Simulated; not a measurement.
Related cells compared by their band gap.

Cell A: a slab of composition Si2Cl2 built on Si (diamond, Fd-3m) (111), with 2 atoms on that crystal's sites, 4 atoms, hexagonal cell of 3.87 Å (13.0 Å²), symmetry P-3m1 within 0.02 Å, 4.9 Å thick under 16 Å of vacuum, in-plane vectors held at the crystal's; planes from bottom to top: Cl | Si × 2 | Cl; foreign atoms: two times Cl bound to 1 Si at 2.08 Å; spin state with PBE: run without spin, k-point mesh 9×9×1.
```
CELL_PARAMETERS angstrom
      3.86767     0.00000     0.00000
     -1.93383     3.34950     0.00000
      0.00000     0.00000    20.88705
ATOMIC_POSITIONS crystal
  Si 0.33333 0.66667 0.48205
  Si 0.66667 0.33333 0.51795
  Cl 0.33333 0.66667 0.38262
  Cl 0.66667 0.33333 0.61738
```

Cell B: a slab of composition Si2H2O2 built on Si (diamond, Fd-3m) (111), with 2 atoms on that crystal's sites, 6 atoms, hexagonal cell of 3.87 Å (13.0 Å²), symmetry C2 within 0.02 Å, 5.1 Å thick under 16 Å of vacuum, in-plane vectors held at the crystal's; planes from bottom to top: H | O | Si × 2 | O | H; foreign atoms: two times OH bound through O to 1 Si at 1.69 Å; spin state with PBE: run without spin, k-point mesh 9×9×1.
```xyz
6
Lattice="3.8677 0.0000 0.0000 -1.9338 3.3495 0.0000 0.0000 0.0000 20.7072" Properties=species:S:1:pos:R:3 pbc="T T T"
Si     0.0957     2.2315     9.9667
Si     2.0296     1.1180    10.7405
O      0.0252     2.1553     8.2779
O      1.9591     1.1942    12.4292
H      0.7785     2.5649     7.8210
H      2.7123     0.7846    12.8862
```

Plane-wave PAW calculations with the program, its PAW set soft_1, cutoff 420 eV, 500 eV for r2SCAN. The structures are at rest with PBE, within the held lattices; other levels are single points on them. HSE06 runs on coarser k-point meshes, which give the PBE gaps of the finer ones within 0.03 eV. Neutral cells; Fermi-Dirac smearing of at most 0.05 eV in the solids, energies taken to zero width. The lattices are those relaxed with PBE or held as stated, so at other levels the solids can be strained, which adds to the spread. No structure search was made; lower ones may exist. No correction for cell size. A dispersion term ran beside these levels; it doesn't touch the electrons. Gaps are highest filled to lowest empty Kohn-Sham level on the run's k-point mesh, states of defects and surfaces included; edges off the mesh make the true gap smaller, and under 0.08 eV counts as none; a gap is called direct where the least direct separation is within 0.02 eV of it.

What does PBE give for the band gap of each cell (eV)?


| system | PBE |
|---|---|
| A | 1.26 |
| B | 0.29 |

With PBE the value of A exceeds that of B by 0.97 eV.

Does the picture change with the functional?


```csv
system,r2SCAN,HSE06
A,1.51,2.11
B,0.50,1.15
```

With r2SCAN the value of A exceeds that of B by 1.01 eV. With HSE06 the value of A exceeds that of B by 0.96 eV.
